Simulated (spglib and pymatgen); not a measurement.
Space group I4/mmm (No. 139); a = 3.9135 Å, b = 3.9135 Å, c = 9.4621 Å, α = 90.00°, β = 90.00°, γ = 90.00°

| atom | site | symmetry | x | y | z |
|---|---|---|---|---|---|
| Er | 2a | 4/mmm | 0.0000 | 0.0000 | 0.0000 |
| Si | 4e | 4mm | 0.0000 | 0.0000 | 0.3737 |
| Ni | 4d | -4m2 | 0.0000 | 0.5000 | 0.2500 |

**Question.** Describe the stacking of atomic layers parallel to (001) and the surface mesh of an ideal cut.

**Answer.** Surface mesh 3.913 Å × 3.913 Å, angle 90.0°, area 15.32 Å². The stacking repeats (up to a lateral shift) every 4.731 Å. Layers (atoms within 0.1 Å grouped), per mesh:

| layer | height (Å) | atoms | gap to next (Å) |
|---|---|---|---|
| 1 | 0.00 | Er | 1.19 |
| 2 | 1.19 | Si | 1.17 |
| 3 | 2.37 | Ni2 | 1.17 |
| 4 | 3.54 | Si | 1.19 |

The structure is the DFT-relaxed one (GGA, GGA+U or r2SCAN) of Materials Project entry mp-4881. Analysis: spglib and pymatgen, 0.01 Å.
